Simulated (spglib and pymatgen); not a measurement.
Space group R-3c, hexagonal axes (No. 167); a = b = 8.0898 Å, c = 9.8599 Å, α = β = 90.00°, γ = 120.00°

```csv
atom,site,symmetry,x,y,z
Li,6a,32,0.0000,0.0000,0.2500
Li,18e,.2,0.3848,0.3848,0.2500
H,36f,1,0.1888,0.1484,0.1006
Ru,6b,-3.,0.0000,0.0000,0.0000
```

Problem. List the strongest reflections for Fe Kα radiation (λ = 1.93735 Å).

Solution. Simulated powder pattern, Fe Kα, λ = 1.93735 Å (kinematic, ideal powder, no thermal factors, no anomalous dispersion; the 30 strongest lines at most, above 1 %, up to 2θ = 90°):

| 2θ (°) | d (Å) | I/Imax (%) | hkl |
|---|---|---|---|
| 27.71 | 4.045 | 100 | (1 1 -2 0) |
| 27.80 | 4.032 | 99 | (0 1 -1 2) |
| 39.66 | 2.856 | 33 | (2 0 -2 2) |
| 49.01 | 2.335 | 27 | (3 0 -3 0) |
| 49.07 | 2.333 | 37 | (1 2 -3 2) |
| 49.24 | 2.325 | 21 | (1 0 -1 4) |
| 57.24 | 2.022 | 13 | (2 2 -4 0) |
| 57.44 | 2.016 | 17 | (0 2 -2 4) |
| 64.80 | 1.808 | 20 | (3 1 -4 2) |
| 64.94 | 1.804 | 22 | (2 1 -3 4) |
| 71.88 | 1.650 | 6.6 | (0 4 -4 2) |
| 72.24 | 1.643 | 1.3 | (0006) |
| 78.63 | 1.529 | 11 | (4 1 -5 0) |
| 78.68 | 1.528 | 8.2 | (2 3 -5 2) |
| 78.81 | 1.526 | 11 | (1 3 -4 4) |
| 79.03 | 1.522 | 11 | (1 1 -2 6) |
| 85.45 | 1.428 | 4.8 | (4 0 -4 4) |

Structure: Materials Project mp-642847, relaxed with DFT. (spglib and pymatgen; tolerance 0.01 Å.)
